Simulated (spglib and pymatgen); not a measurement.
YMg₂ structure problem

An unreduced description of a crystal follows.

```yaml
crystal:
  lattice:
    - [-10.32567, -1.02976, -1.33120]
    - [2.68905, 4.40026, 3.14495]
    - [8.00518, 6.60641, 1.31314]
  atoms:
    - { symbol: Mg, position: [0.50209, 0.16836, 0.31148] }
    - { symbol: Mg, position: [0.00209, 0.16836, 0.81148] }
    - { symbol: Mg, position: [0.00209, 0.16836, 0.31148] }
    - { symbol: Mg, position: [0.00209, 0.66836, 0.81148] }
    - { symbol: Y, position: [0.62709, 0.04336, 0.81148] }
    - { symbol: Y, position: [0.37709, 0.29336, 0.81148] }
```

**Question.** What is the symmetry of this crystal? Give space group, standard cell and sites.

**Answer.** Cubic, point group m-3m, Pearson symbol cF24, cubic Laves (MgCu2 type) structure; the primitive cell holds 6 atoms. Sites, in one of the equivalent choices of origin:

Space group Fd-3m, origin choice 1 (No. 227); a = b = c = 8.5421 Å, α = β = γ = 90.00°

```
atom  site  symmetry       x       y       z
----  ----  --------  ------  ------  ------
Y       8a      -43m  0.0000  0.0000  0.0000
Mg     16d      .-3m  0.6250  0.6250  0.6250
```

Coordinates from mp-1187860 of the Materials Project (computed, not measured). Analysis: spglib and pymatgen, 0.01 Å.
